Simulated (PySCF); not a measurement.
Gas-phase reaction: 2 GaH2Cl + 2 Cl + 2 NH = 2 GaCl2NH2 + H2

Energies from PySCF, thermal terms from the rigid-rotor harmonic-oscillator model, ideal gas at 1 bar. † marks an energy on the PBE0/def2-TZVP geometry and frequencies; other levels use their own. CCSD(T) freezes the core. 6-31G* has spherical d functions here. Open shells (unrestricted): Cl (multiplicity 2), NH (multiplicity 3); the rest are closed-shell singlets. Spin-orbit splitting is ignored; it lowers the true energy and changes the entropy of Cl. B3LYP is the form with VWN-RPA correlation. Ga: all electrons, no relativistic terms. GaH2Cl, GaCl2NH2: computed as isolated molecules; such fragments, hydroxides, amides, oligomers or adducts are transient or little studied in the gas. CCSD(T) isn't extrapolated to the basis-set limit. Warning, point group unlike the PBE0 one: GaCl2NH2 (B3LYP/6-31G*).

```json
[
 {"level": "B3LYP/6-31G*", "ΔH°(298 K), kJ": "-1380"},
 {"level": "B3LYP/def2-TZVP†", "ΔH°(298 K), kJ": "-1424"},
 {"level": "CCSD(T)/def2-SVP†", "ΔH°(298 K), kJ": "-1386"},
 {"level": "M06-2X/def2-TZVP†", "ΔH°(298 K), kJ": "[?]"},
 {"level": "PBE0/def2-TZVP", "ΔH°(298 K), kJ": "[?]"},
 {"level": "LDA/def2-TZVP†", "ΔH°(298 K), kJ": "[?]"},
 {"level": "ωB97X-V/def2-TZVP†", "ΔH°(298 K), kJ": "-1496"}
]
```

What belongs in the gaps?


- M06-2X/def2-TZVP†, ΔH°(298 K), kJ: -1547
- PBE0/def2-TZVP, ΔH°(298 K), kJ: -1474
- LDA/def2-TZVP†, ΔH°(298 K), kJ: -1768
